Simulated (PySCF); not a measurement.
Gas-phase reaction: 2 (CH3)3SiF + 3 C2H2 (acetylene) → 2 SiH2F + 4 C3H5 (allyl)

Method: PySCF energies plus ideal-gas RRHO corrections (1 bar). S°(298 K) at PBE0/def2-TZVP differs from the NASA 1993 table for C3H5 (allyl) (-17 J/mol/K); whether the harmonic model or the table's entry is off was not settled. † marks an energy on the PBE0/def2-TZVP geometry and frequencies; other levels use their own. MP2 freezes the core. 6-31G* has spherical d functions here. Open shells (unrestricted): SiH2F (multiplicity 2), C3H5 (allyl) (multiplicity 2); the rest are closed-shell singlets. B3LYP is the form with VWN-RPA correlation. SiH2F: computed as isolated molecules; such fragments, hydroxides, amides, oligomers or adducts are transient or little studied in the gas. MP2 isn't extrapolated to the basis-set limit; its ΔH°(298 K) is 821.2 kJ in def2-SVP and 902.0 kJ in def2-TZVPP. The harmonic model lacks anharmonicity and excited electronic states, which grow with temperature; levels with a mode under 35 cm⁻¹ are left out. Internal rotation in (CH3)3SiF is treated as a harmonic vibration of one conformer, which makes the entropy rough. Warning, spin contamination: C3H5 (allyl) (HF/def2-TZVP†, MP2/def2-TZVPP†).

ΔH° and ΔS° at 298 K: B3LYP/6-31G* 598 kJ, 221 J/K; HF/def2-TZVP† 351 kJ, 225 J/K; M06-2X/def2-TZVP† 753 kJ, 225 J/K; MP2/def2-TZVPP† 902 kJ, 225 J/K.

Problem. With the heat capacities included, give log10 K (1 bar) at 500, 800, 1200, 1800, 2000 K from B3LYP/6-31G*, HF/def2-TZVP†, M06-2X/def2-TZVP†, MP2/def2-TZVPP†.

Solution. 
```
T (K)  B3LYP/6-31G*  HF/def2-TZVP†  M06-2X/def2-TZVP†  MP2/def2-TZVPP†
-----  ------------  -------------  -----------------  ---------------
500           -51.2          -25.3              -67.2            -82.8
800           -28.3          -12.1              -38.3            -48.0
1200          -15.8           -4.9              -22.4            -28.9
1800           -7.6           -0.3              -11.9            -16.3
2000           -6.0            0.6               -9.9            -13.8
```
